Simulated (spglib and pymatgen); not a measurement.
**YbBiAu: a form to analyse**

```
YbBiAu
1.0
    4.84394     0.00000     0.00000
   -2.42197     4.19498     0.00000
    0.00000     0.00000     7.79485
Yb Bi Au
2 2 2
Direct
  0.00000   0.00000   0.76074
  0.00000   0.00000   0.26074
  0.66667   0.33333   0.53833
  0.33333   0.66667   0.03833
  0.66667   0.33333   0.93193
  0.33333   0.66667   0.43193
```

Question: Give the reciprocal lattice vectors (with 2π) and the volume of the Brillouin zone.

Answer: rows in 1/Å:
```
1.2971  0.7489  0.0000
0.0000  1.4978  0.0000
0.0000  0.0000  0.8061
```

Zone volume 1.566 Å⁻³.

Question: How many irreducible k-points remain of a Γ-centred 12×12×6 mesh, with time reversal?

Answer: 76 of 864.

Structure: Materials Project mp-1077471, relaxed with DFT. (spglib and pymatgen; tolerance 0.01 Å.)
